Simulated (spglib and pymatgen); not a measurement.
Ca(As$_{2}$Rh$_{3}$)$_{2}$ in P-6m2

Space group P-6m2 (No. 187); a = 7.235 Å, b = 7.235 Å, c = 3.776 Å, α = 90.00°, β = 90.00°, γ = 120.00°

```
atom  site  symmetry       x       y       z
----  ----  --------  ------  ------  ------
Ca      1a      -6m2  0.0000  0.0000  0.0000
As      3k       mm2  0.3762  0.1881  0.5000
As      1c      -6m2  0.3333  0.6667  0.0000
Rh      3k       mm2  0.1999  0.3999  0.5000
Rh      3j       mm2  0.5348  0.0696  0.0000
```

In the conventional cell, repeated periodically, the Ca atom at (0.0000, 0.0000, 0.0000) of the first cell is replaced by Sc; no atom relaxes.

Problem. Give the symmetry of the changed crystal and its independent sites.

Solution. Hexagonal, point group -6m2 (order 12, from 12), Pearson symbol hP11. Geometry alone; nothing is said of energy. Sites in one of the equivalent settings:

Space group P-6m2 (No. 187); a = b = 7.2354 Å, c = 3.7764 Å, α = β = 90.00°, γ = 120.00°

```tsv
atom	site	symmetry	x	y	z
Sc	1a	-6m2	0.0000	0.0000	0.0000
As	3k	mm2	0.3762	0.1881	0.5000
As	1c	-6m2	0.3333	0.6667	0.0000
Rh	3k	mm2	0.1999	0.3999	0.5000
Rh	3j	mm2	0.5348	0.0696	0.0000
```

The structure is the DFT-relaxed one (GGA, GGA+U or r2SCAN) of Materials Project entry mp-16044. Worked out with spglib and pymatgen to 0.01 Å.
